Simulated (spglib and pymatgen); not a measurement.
## CsRuF$_{6}$ structure problem

A powder of CsRuF6 is trigonal.

Simulated powder pattern, Cu Kα, λ = 1.54184 Å (kinematic, ideal powder, no thermal factors, no anomalous dispersion; the 18 strongest lines at most, above 1 %, up to 2θ = 90°):

```csv
2θ (°),I/Imax (%)
22.32,100
25.96,68
34.49,18
36.27,9.1
39.17,13
41.47,59
45.54,14
47.82,7.2
53.16,11
53.38,8.9
58.36,10
58.56,20
61.59,11
63.27,11
68.17,8.5
70.98,7.3
76.00,6.2
76.99,6.0
```

### Question
Assign Miller indices and find the cell.

### Answer
Centring R, a = b = 7.967 Å, c = 7.915 Å, α = β = 90.00°, γ = 120.00°. Lines: 22.32° (1 1 -2 0), 25.96° (0 1 -1 2), 34.49° (2 0 -2 2), 36.27° (2 1 -3 1), 39.17° (3 0 -3 0), 41.47° (1 2 -3 2), 45.54° (2 2 -4 0), 47.82° (1 0 -1 4), 53.16° (3 1 -4 2), 53.38° (0 2 -2 4), 58.36° (0 4 -4 2), 58.56° (2 1 -3 4), 61.59° (4 1 -5 0), 63.27° (2 3 -5 2), 68.17° (1 3 -4 4), 70.98° (3 3 -6 0), 76.00° (1 1 -2 6), 76.99° (4 2 -6 2). The structure behind the pattern has space group R-3m, hexagonal axes (No. 166); the lines alone need not fix it.

The structure is the DFT-relaxed one (GGA, GGA+U or r2SCAN) of Materials Project entry mp-8015. Worked out with spglib and pymatgen to 0.01 Å.
